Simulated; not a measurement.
The band gap in a series of structures.

Cell A: Si (diamond, Fd-3m), 216 atoms in the cell, the relaxed perfect crystal repeated, atoms not moved again, k-point mesh 1×1×1 on the run's own vectors.

Cell B: a supercell of 216 sites of Si (diamond, Fd-3m) with six empty Si sites amid 4 Si; the closest two of these centres are 2.4 Å apart, the farthest 4.5 Å; spin state with PBE: run without spin, k-point mesh 1×1×1.
```yaml
crystal:
  lattice:
    - [16.40912, 0.00000, 0.00000]
    - [0.00000, 16.40912, 0.00000]
    - [0.00000, 0.00000, 16.40912]
  atoms:
    - { symbol: Si, position: [0.08360, 0.08360, 0.08360] }
    - { symbol: Si, position: [0.99974, 0.99974, 0.99974] }
    - { symbol: Si, position: [0.25152, 0.25152, 0.08553] }
    - { symbol: Si, position: [0.16748, 0.16748, 0.00143] }
    - { symbol: Si, position: [0.25152, 0.08553, 0.25152] }
    - { symbol: Si, position: [0.16748, 0.00143, 0.16748] }
    - { symbol: Si, position: [0.08553, 0.25152, 0.25152] }
    - { symbol: Si, position: [0.00143, 0.16748, 0.16748] }
    - { symbol: Si, position: [0.08457, 0.08457, 0.41715] }
    - { symbol: Si, position: [0.99933, 0.99933, 0.33381] }
    - { symbol: Si, position: [0.25683, 0.25683, 0.41971] }
    - { symbol: Si, position: [0.17060, 0.17060, 0.33576] }
    - { symbol: Si, position: [0.25184, 0.08632, 0.58417] }
    - { symbol: Si, position: [0.16790, 0.00103, 0.50114] }
    - { symbol: Si, position: [0.08632, 0.25184, 0.58417] }
    - { symbol: Si, position: [0.00103, 0.16790, 0.50114] }
    - { symbol: Si, position: [0.08400, 0.08400, 0.74952] }
    - { symbol: Si, position: [0.99876, 0.99876, 0.66618] }
    - { symbol: Si, position: [0.25632, 0.25632, 0.75100] }
    - { symbol: Si, position: [0.17031, 0.17031, 0.66827] }
    - { symbol: Si, position: [0.24993, 0.08376, 0.91705] }
    - { symbol: Si, position: [0.16629, 0.99957, 0.83341] }
    - { symbol: Si, position: [0.08376, 0.24993, 0.91705] }
    - { symbol: Si, position: [0.99957, 0.16629, 0.83341] }
    - { symbol: Si, position: [0.08457, 0.41715, 0.08457] }
    - { symbol: Si, position: [0.99933, 0.33381, 0.99933] }
    - { symbol: Si, position: [0.25184, 0.58417, 0.08632] }
    - { symbol: Si, position: [0.16790, 0.50114, 0.00103] }
    - { symbol: Si, position: [0.25683, 0.41971, 0.25683] }
    - { symbol: Si, position: [0.17060, 0.33576, 0.17060] }
    - { symbol: Si, position: [0.08632, 0.58417, 0.25184] }
    - { symbol: Si, position: [0.00103, 0.50114, 0.16790] }
    - { symbol: Si, position: [0.08689, 0.41893, 0.41893] }
    - { symbol: Si, position: [0.00275, 0.33525, 0.33525] }
    - { symbol: Si, position: [0.25635, 0.58708, 0.42290] }
    - { symbol: Si, position: [0.17182, 0.50311, 0.33776] }
    - { symbol: Si, position: [0.25635, 0.42290, 0.58708] }
    - { symbol: Si, position: [0.17182, 0.33776, 0.50311] }
    - { symbol: Si, position: [0.08347, 0.58309, 0.58309] }
    - { symbol: Si, position: [0.99986, 0.50025, 0.50025] }
    - { symbol: Si, position: [0.08262, 0.41534, 0.75146] }
    - { symbol: Si, position: [0.00071, 0.33187, 0.66799] }
    - { symbol: Si, position: [0.25013, 0.58185, 0.74786] }
    - { symbol: Si, position: [0.16482, 0.49876, 0.66831] }
    - { symbol: Si, position: [0.25221, 0.41755, 0.91777] }
    - { symbol: Si, position: [0.16826, 0.33421, 0.83494] }
    - { symbol: Si, position: [0.08230, 0.58219, 0.91543] }
    - { symbol: Si, position: [0.99701, 0.49917, 0.83150] }
    - { symbol: Si, position: [0.08400, 0.74952, 0.08400] }
    - { symbol: Si, position: [0.99876, 0.66618, 0.99876] }
    - { symbol: Si, position: [0.24993, 0.91705, 0.08376] }
    - { symbol: Si, position: [0.16629, 0.83341, 0.99957] }
    - { symbol: Si, position: [0.25632, 0.75100, 0.25632] }
    - { symbol: Si, position: [0.17031, 0.66827, 0.17031] }
    - { symbol: Si, position: [0.08376, 0.91705, 0.24993] }
    - { symbol: Si, position: [0.99957, 0.83341, 0.16629] }
    - { symbol: Si, position: [0.08262, 0.75146, 0.41534] }
    - { symbol: Si, position: [0.00071, 0.66799, 0.33187] }
    - { symbol: Si, position: [0.25221, 0.91777, 0.41755] }
    - { symbol: Si, position: [0.16826, 0.83494, 0.33421] }
    - { symbol: Si, position: [0.25013, 0.74786, 0.58185] }
    - { symbol: Si, position: [0.16482, 0.66831, 0.49876] }
    - { symbol: Si, position: [0.08230, 0.91543, 0.58219] }
    - { symbol: Si, position: [0.99701, 0.83150, 0.49917] }
    - { symbol: Si, position: [0.08058, 0.74808, 0.74808] }
    - { symbol: Si, position: [0.99644, 0.66440, 0.66440] }
    - { symbol: Si, position: [0.24840, 0.91507, 0.74912] }
    - { symbol: Si, position: [0.16556, 0.83112, 0.66578] }
    - { symbol: Si, position: [0.24840, 0.74912, 0.91507] }
    - { symbol: Si, position: [0.16556, 0.66578, 0.83112] }
    - { symbol: Si, position: [0.08190, 0.91585, 0.91585] }
    - { symbol: Si, position: [0.99780, 0.83181, 0.83181] }
    - { symbol: Si, position: [0.41715, 0.08457, 0.08457] }
    - { symbol: Si, position: [0.33381, 0.99933, 0.99933] }
    - { symbol: Si, position: [0.58417, 0.25184, 0.08632] }
    - { symbol: Si, position: [0.50114, 0.16790, 0.00103] }
    - { symbol: Si, position: [0.58417, 0.08632, 0.25184] }
    - { symbol: Si, position: [0.50114, 0.00103, 0.16790] }
    - { symbol: Si, position: [0.41971, 0.25683, 0.25683] }
    - { symbol: Si, position: [0.33576, 0.17060, 0.17060] }
    - { symbol: Si, position: [0.41893, 0.08689, 0.41893] }
    - { symbol: Si, position: [0.33525, 0.00275, 0.33525] }
    - { symbol: Si, position: [0.58708, 0.25635, 0.42290] }
    - { symbol: Si, position: [0.50311, 0.17182, 0.33776] }
    - { symbol: Si, position: [0.58309, 0.08347, 0.58309] }
    - { symbol: Si, position: [0.50025, 0.99986, 0.50025] }
    - { symbol: Si, position: [0.42290, 0.25635, 0.58708] }
    - { symbol: Si, position: [0.33776, 0.17182, 0.50311] }
    - { symbol: Si, position: [0.41534, 0.08262, 0.75146] }
    - { symbol: Si, position: [0.33187, 0.00071, 0.66799] }
    - { symbol: Si, position: [0.58185, 0.25013, 0.74786] }
    - { symbol: Si, position: [0.49876, 0.16482, 0.66831] }
    - { symbol: Si, position: [0.58219, 0.08230, 0.91543] }
    - { symbol: Si, position: [0.49917, 0.99701, 0.83150] }
    - { symbol: Si, position: [0.41755, 0.25221, 0.91777] }
    - { symbol: Si, position: [0.33421, 0.16826, 0.83494] }
    - { symbol: Si, position: [0.41893, 0.41893, 0.08689] }
    - { symbol: Si, position: [0.33525, 0.33525, 0.00275] }
    - { symbol: Si, position: [0.58309, 0.58309, 0.08347] }
    - { symbol: Si, position: [0.50025, 0.50025, 0.99986] }
    - { symbol: Si, position: [0.58708, 0.42290, 0.25635] }
    - { symbol: Si, position: [0.50311, 0.33776, 0.17182] }
    - { symbol: Si, position: [0.42290, 0.58708, 0.25635] }
    - { symbol: Si, position: [0.33776, 0.50311, 0.17182] }
    - { symbol: Si, position: [0.44430, 0.44430, 0.44430] }
    - { symbol: Si, position: [0.34741, 0.34741, 0.34741] }
    - { symbol: Si, position: [0.52394, 0.52394, 0.34032] }
    - { symbol: Si, position: [0.52394, 0.34032, 0.52394] }
    - { symbol: Si, position: [0.34032, 0.52394, 0.52394] }
    - { symbol: Si, position: [0.43455, 0.43455, 0.75145] }
    - { symbol: Si, position: [0.34496, 0.34496, 0.67058] }
    - { symbol: Si, position: [0.55939, 0.55939, 0.74301] }
    - { symbol: Si, position: [0.58457, 0.41502, 0.91851] }
    - { symbol: Si, position: [0.50148, 0.33547, 0.83321] }
    - { symbol: Si, position: [0.41502, 0.58457, 0.91851] }
    - { symbol: Si, position: [0.33547, 0.50148, 0.83321] }
    - { symbol: Si, position: [0.41534, 0.75146, 0.08262] }
    - { symbol: Si, position: [0.33187, 0.66799, 0.00071] }
    - { symbol: Si, position: [0.58219, 0.91543, 0.08230] }
    - { symbol: Si, position: [0.49917, 0.83150, 0.99701] }
    - { symbol: Si, position: [0.58185, 0.74786, 0.25013] }
    - { symbol: Si, position: [0.49876, 0.66831, 0.16482] }
    - { symbol: Si, position: [0.41755, 0.91777, 0.25221] }
    - { symbol: Si, position: [0.33421, 0.83494, 0.16826] }
    - { symbol: Si, position: [0.43455, 0.75145, 0.43455] }
    - { symbol: Si, position: [0.34496, 0.67058, 0.34496] }
    - { symbol: Si, position: [0.58457, 0.91851, 0.41502] }
    - { symbol: Si, position: [0.50148, 0.83321, 0.33547] }
    - { symbol: Si, position: [0.55939, 0.74301, 0.55939] }
    - { symbol: Si, position: [0.41502, 0.91851, 0.58457] }
    - { symbol: Si, position: [0.33547, 0.83321, 0.50148] }
    - { symbol: Si, position: [0.41275, 0.73837, 0.73837] }
    - { symbol: Si, position: [0.33188, 0.64878, 0.64878] }
    - { symbol: Si, position: [0.58022, 0.91151, 0.74557] }
    - { symbol: Si, position: [0.49625, 0.82699, 0.66043] }
    - { symbol: Si, position: [0.58022, 0.74557, 0.91151] }
    - { symbol: Si, position: [0.49625, 0.66043, 0.82699] }
    - { symbol: Si, position: [0.41506, 0.91302, 0.91302] }
    - { symbol: Si, position: [0.33233, 0.82701, 0.82701] }
    - { symbol: Si, position: [0.74952, 0.08400, 0.08400] }
    - { symbol: Si, position: [0.66618, 0.99876, 0.99876] }
    - { symbol: Si, position: [0.91705, 0.24993, 0.08376] }
    - { symbol: Si, position: [0.83341, 0.16629, 0.99957] }
    - { symbol: Si, position: [0.91705, 0.08376, 0.24993] }
    - { symbol: Si, position: [0.83341, 0.99957, 0.16629] }
    - { symbol: Si, position: [0.75100, 0.25632, 0.25632] }
    - { symbol: Si, position: [0.66827, 0.17031, 0.17031] }
    - { symbol: Si, position: [0.75146, 0.08262, 0.41534] }
    - { symbol: Si, position: [0.66799, 0.00071, 0.33187] }
    - { symbol: Si, position: [0.91777, 0.25221, 0.41755] }
    - { symbol: Si, position: [0.83494, 0.16826, 0.33421] }
    - { symbol: Si, position: [0.91543, 0.08230, 0.58219] }
    - { symbol: Si, position: [0.83150, 0.99701, 0.49917] }
    - { symbol: Si, position: [0.74786, 0.25013, 0.58185] }
    - { symbol: Si, position: [0.66831, 0.16482, 0.49876] }
    - { symbol: Si, position: [0.74808, 0.08058, 0.74808] }
    - { symbol: Si, position: [0.66440, 0.99644, 0.66440] }
    - { symbol: Si, position: [0.91507, 0.24840, 0.74912] }
    - { symbol: Si, position: [0.83112, 0.16556, 0.66578] }
    - { symbol: Si, position: [0.91585, 0.08190, 0.91585] }
    - { symbol: Si, position: [0.83181, 0.99780, 0.83181] }
    - { symbol: Si, position: [0.74912, 0.24840, 0.91507] }
    - { symbol: Si, position: [0.66578, 0.16556, 0.83112] }
    - { symbol: Si, position: [0.75146, 0.41534, 0.08262] }
    - { symbol: Si, position: [0.66799, 0.33187, 0.00071] }
    - { symbol: Si, position: [0.91543, 0.58219, 0.08230] }
    - { symbol: Si, position: [0.83150, 0.49917, 0.99701] }
    - { symbol: Si, position: [0.91777, 0.41755, 0.25221] }
    - { symbol: Si, position: [0.83494, 0.33421, 0.16826] }
    - { symbol: Si, position: [0.74786, 0.58185, 0.25013] }
    - { symbol: Si, position: [0.66831, 0.49876, 0.16482] }
    - { symbol: Si, position: [0.75145, 0.43455, 0.43455] }
    - { symbol: Si, position: [0.67058, 0.34496, 0.34496] }
    - { symbol: Si, position: [0.91851, 0.58457, 0.41502] }
    - { symbol: Si, position: [0.83321, 0.50148, 0.33547] }
    - { symbol: Si, position: [0.91851, 0.41502, 0.58457] }
    - { symbol: Si, position: [0.83321, 0.33547, 0.50148] }
    - { symbol: Si, position: [0.74301, 0.55939, 0.55939] }
    - { symbol: Si, position: [0.73837, 0.41275, 0.73837] }
    - { symbol: Si, position: [0.64878, 0.33188, 0.64878] }
    - { symbol: Si, position: [0.91151, 0.58022, 0.74557] }
    - { symbol: Si, position: [0.82699, 0.49625, 0.66043] }
    - { symbol: Si, position: [0.91302, 0.41506, 0.91302] }
    - { symbol: Si, position: [0.82701, 0.33233, 0.82701] }
    - { symbol: Si, position: [0.74557, 0.58022, 0.91151] }
    - { symbol: Si, position: [0.66043, 0.49625, 0.82699] }
    - { symbol: Si, position: [0.74808, 0.74808, 0.08058] }
    - { symbol: Si, position: [0.66440, 0.66440, 0.99644] }
    - { symbol: Si, position: [0.91585, 0.91585, 0.08190] }
    - { symbol: Si, position: [0.83181, 0.83181, 0.99780] }
    - { symbol: Si, position: [0.91507, 0.74912, 0.24840] }
    - { symbol: Si, position: [0.83112, 0.66578, 0.16556] }
    - { symbol: Si, position: [0.74912, 0.91507, 0.24840] }
    - { symbol: Si, position: [0.66578, 0.83112, 0.16556] }
    - { symbol: Si, position: [0.73837, 0.73837, 0.41275] }
    - { symbol: Si, position: [0.64878, 0.64878, 0.33188] }
    - { symbol: Si, position: [0.91302, 0.91302, 0.41506] }
    - { symbol: Si, position: [0.82701, 0.82701, 0.33233] }
    - { symbol: Si, position: [0.91151, 0.74557, 0.58022] }
    - { symbol: Si, position: [0.82699, 0.66043, 0.49625] }
    - { symbol: Si, position: [0.74557, 0.91151, 0.58022] }
    - { symbol: Si, position: [0.66043, 0.82699, 0.49625] }
    - { symbol: Si, position: [0.73593, 0.73593, 0.73593] }
    - { symbol: Si, position: [0.63903, 0.63903, 0.63903] }
    - { symbol: Si, position: [0.91273, 0.91273, 0.74757] }
    - { symbol: Si, position: [0.82650, 0.82650, 0.66362] }
    - { symbol: Si, position: [0.91273, 0.74757, 0.91273] }
    - { symbol: Si, position: [0.82650, 0.66362, 0.82650] }
    - { symbol: Si, position: [0.74757, 0.91273, 0.91273] }
    - { symbol: Si, position: [0.66362, 0.82650, 0.82650] }
```

Plane-wave PAW calculations with the program, its PAW set soft_1, cutoff 420 eV, 500 eV for r2SCAN. The structures are at rest with PBE, within the held lattices; other levels are single points on them. Neutral cells; Fermi-Dirac smearing of at most 0.05 eV in the solids, energies taken to zero width. The lattices are those relaxed with PBE, so at other levels the solids can be strained, which adds to the spread. Larger cells are relaxed from a start prepared with the learned potential CHGNet till forces fall under 0.03 eV/Å, which some starts already meet. Cells are local rest points, mostly with their start's symmetry. No correction for cell size. A dispersion term ran beside these levels; it doesn't touch the electrons. Gaps are highest filled to lowest empty Kohn-Sham level on the run's k-point mesh, states of defects and surfaces included; edges off the mesh make the true gap smaller, and under 0.08 eV counts as none; a gap is called direct where the least direct separation is within 0.02 eV of it.

### Question
What does HSE06 give for the band gap of each cell (eV)?

### Answer
| cell | HSE06 |
|---|---|
| A | 1.32 |
| B | 1.05 |

With HSE06 the value of A exceeds that of B by 0.27 eV.

### Question
And at the other levels?

### Answer
```csv
cell,r2SCAN
A,0.94
B,0.69
```

With r2SCAN the value of A exceeds that of B by 0.25 eV.
